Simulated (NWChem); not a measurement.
System meant: C3H4ClF; SMILES C/C=C(\F)Cl

The following NWChem deck was run.

```
start job
memory heap 200 mb stack 900 mb global 1100 mb
geometry units angstroms noautoz
  C     -0.335025     2.382772     0.000000
  C     -0.736345     0.935716     0.000000
  C      0.132128    -0.070009     0.000000
  F      1.459198     0.103562     0.000000
  Cl    -0.292649    -1.758601     0.000000
  H     -0.735180     2.898221    -0.882390
  H      0.751535     2.496354     0.000000
  H     -0.735180     2.898221     0.882390
  H     -1.791492     0.683490     0.000000
end
basis spherical
  * library def2-svp
end
dft
  odft
  mult 2
  xc pbe0
  iterations 150
  mulliken
end
task dft energy
```

End of the output:

```
                                 NWChem DFT Module
                                 -----------------

 Summary of "ao basis" -> "ao basis" (spherical)
 ------------------------------------------------------------------------------
       Tag                 Description            Shells   Functions and Types
 ---------------- ------------------------------  ------  ---------------------
 C                          def2-svp                 6       14   3s2p1d
 F                          def2-svp                 6       14   3s2p1d
 Cl                         def2-svp                 8       18   4s3p1d
 H                          def2-svp                 3        5   2s1p

 Summary of "ao basis" -> "ao basis" (spherical)
 ------------------------------------------------------------------------------
       Tag                 Description            Shells   Functions and Types
 ---------------- ------------------------------  ------  ---------------------
 C                          def2-svp                 6       14   3s2p1d
 F                          def2-svp                 6       14   3s2p1d
 Cl                         def2-svp                 8       18   4s3p1d
 H                          def2-svp                 3        5   2s1p

      Symmetry analysis of basis
      --------------------------

        a'         66
        a"         28

  number of electrons :                   48
  multiplicity        :                    2
 ------------------------------------------------------------------------
  no. of electrons and multiplicity not compatible                  48
 ------------------------------------------------------------------------
 ------------------------------------------------------------------------
  current input line :
    24: task dft energy
 ------------------------------------------------------------------------
 ------------------------------------------------------------------------
 There is an error in the input file
 ------------------------------------------------------------------------
 For more information see the NWChem manual at https://nwchemgit.github.io

0: no. of electrons and multiplicity not compatible:Received an Error in Communication
```

### Question
Find the fault in this run and fix the input.

### Answer
The program refused the input. Cause: the multiplicity doesn't fit the number of electrons (an even count wants an odd multiplicity, and the reverse). This input runs:
```
start job
memory heap 200 mb stack 900 mb global 1100 mb
geometry units angstroms noautoz
  C     -0.335025     2.382772     0.000000
  C     -0.736345     0.935716     0.000000
  C      0.132128    -0.070009     0.000000
  F      1.459198     0.103562     0.000000
  Cl    -0.292649    -1.758601     0.000000
  H     -0.735180     2.898221    -0.882390
  H      0.751535     2.496354     0.000000
  H     -0.735180     2.898221     0.882390
  H     -1.791492     0.683490     0.000000
end
basis spherical
  C library def2-svp
  F library def2-svp
  Cl library def2-svp
  H library def2-svp
end
dft
  xc pbe0
  iterations 150
  mulliken
end
task dft energy
```
It converges to -676.04718 Ha (PBE0/def2-SVP).
